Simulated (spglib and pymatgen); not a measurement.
An unreduced description of a crystal follows.

```
CELL_PARAMETERS angstrom
      4.85132     5.52855     3.49134
     -0.25472    -6.59350    -4.76974
      0.96458    -2.04289    -4.17647
ATOMIC_POSITIONS crystal
  Be 0.93303 0.43558 0.74346
  Cu 0.44059 0.94106 0.23590
  Cu 0.93511 0.93010 0.24686
  Cu 0.56735 0.43558 0.10914
  Cu 0.93511 0.43558 0.23590
  Tm 0.31462 0.43558 0.36187
```

### Question
Find the space group, the conventional cell and the occupied Wyckoff positions.

### Answer
Trigonal, point group 3m, Pearson symbol hR6; the primitive cell holds 6 atoms. Sites, in one of the equivalent choices of origin:

Space group R3m, hexagonal axes (No. 160); a = b = 4.8885 Å, c = 11.4555 Å, α = β = 90.00°, γ = 120.00°

```json
[
 {"atom": "Tm", "site": "3a", "symmetry": "3m", "x": "0.0000", "y": "0.0000", "z": "0.9980"},
 {"atom": "Be", "site": "3a", "symmetry": "3m", "x": "0.0000", "y": "0.0000", "z": "0.3796"},
 {"atom": "Cu", "site": "9b", "symmetry": ".m", "x": "0.1685", "y": "0.3370", "z": "0.2090"},
 {"atom": "Cu", "site": "3a", "symmetry": "3m", "x": "0.0000", "y": "0.0000", "z": "0.7453"}
]
```

The structure is the DFT-relaxed one (GGA, GGA+U or r2SCAN) of Materials Project entry mp-1216565. Analysis: spglib and pymatgen, 0.01 Å.
